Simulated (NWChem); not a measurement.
Species: C2H2O3S; SMILES C#CS(=O)(=O)O

```xyz
8

C      0.0079    -2.5236    -0.0156
C     -0.0130    -1.3138    -0.0106
S     -0.1214     0.4033    -0.0498
O      0.0827     0.8305    -1.4155
O     -1.2564     0.7985     0.7370
O      1.1878     0.8092     0.7953
H      0.0279    -3.5999    -0.0167
H      1.9164     0.9457     0.1688
```
Atoms are numbered in this order, from 1.

Results from NWChem. STO-3G and 3-21G are far too small for this property and stand as cheap habits. The geometry was optimised at PBE0/def2-SVP. GIAO values for the isolated, static molecule; σ is the absolute isotropic shielding, δ = σ(reference) − σ with the isolated reference molecule computed at the same levels (13C: tetramethylsilane, 1H: tetramethylsilane, 17O: water).

Question: What does the run give for Hartree-Fock/STO-3G? Quantities: δ C1 (ppm); δ C2 (ppm); σ S3 (ppm); δ O4 (ppm); δ O5 (ppm); δ O6 (ppm); δ H7 (ppm).

Answer: 
```json
{
 "δ C1 (ppm)": "85.0",
 "δ C2 (ppm)": "58.8",
 "σ S3 (ppm)": "633.7",
 "δ O4 (ppm)": "68.3",
 "δ O5 (ppm)": "52.6",
 "δ O6 (ppm)": "44.0",
 "δ H7 (ppm)": "3.60"
}
```
